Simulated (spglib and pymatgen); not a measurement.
```cif
data_Sb2Te12Tl18
_chemical_formula_sum 'Tl18 Sb2 Te12'
_space_group_name_H-M_alt 'I4'
_space_group_IT_number 79
_space_group_name_Hall 'I 4'
_cell_length_a 8.94497
_cell_length_b 8.94497
_cell_length_c 13.50036
_cell_angle_alpha 90.000
_cell_angle_beta 90.000
_cell_angle_gamma 90.000
loop_
_atom_site_label
_atom_site_type_symbol
_atom_site_symmetry_multiplicity
_atom_site_Wyckoff_symbol
_atom_site_fract_x
_atom_site_fract_y
_atom_site_fract_z
_atom_site_occupancy
Tl1 Tl 8 c 0.14234 0.35297 0.14911 1
Tl2 Tl 8 c 0.34304 0.13811 0.33436 1
Tl3 Tl 2 a 0.00000 0.00000 0.99862 1
Sb1 Sb 2 a 0.00000 0.00000 0.50836 1
Te1 Te 2 a 0.00000 0.00000 0.72207 1
Te2 Te 8 c 0.15063 0.31885 0.49290 1
Te3 Te 2 a 0.00000 0.00000 0.24558 1
```

**Question.** List the strongest reflections for Ag Kα radiation (λ = 0.560885 Å).

**Answer.** Simulated powder pattern, Ag Kα, λ = 0.560885 Å (kinematic, ideal powder, no thermal factors, no anomalous dispersion; the 30 strongest lines at most, above 1 %, up to 2θ = 30°):

```
2θ (°)  d (Å)  I/Imax (%)          hkl
------  -----  ----------  -----------
8.39    3.835         8.7  (121)+(211)
10.17   3.163         6.8        (220)
10.76   2.990         100  (213)+(123)
10.81   2.978          14        (114)
11.38   2.829          51  (130)+(310)
11.95   2.694         5.4        (204)
13.96   2.308         3.4        (224)
14.32   2.250          11        (006)
14.41   2.236         5.2        (400)
14.83   2.173         5.9  (233)+(323)
15.29   2.108         6.3        (330)
16.12   2.000         8.2  (240)+(420)
16.50   1.954          12  (143)+(413)
17.30   1.864         9.2        (404)
18.05   1.788         5.6        (334)
18.33   1.761          14  (136)+(316)
18.58   1.737         5.1  (127)+(217)
20.37   1.586         7.9        (406)
20.43   1.581         5.9        (440)
20.74   1.558          23  (523)+(253)
21.01   1.538         9.3        (336)
21.69   1.491         6.8        (600)
23.04   1.405          11  (219)+(129)
23.15   1.398         4.3  (163)+(613)
23.17   1.397         4.1  (354)+(534)
24.27   1.334         5.3  (453)+(543)
26.08   1.243         4.3        (606)
27.39   1.185         4.4  (714)+(174)
27.63   1.175         7.0  (370)+(730)
29.18   1.113         6.7  (259)+(529)
```

The structure is the DFT-relaxed one (GGA, GGA+U or r2SCAN) of Materials Project entry mp-34292. Worked out with spglib and pymatgen to 0.01 Å.
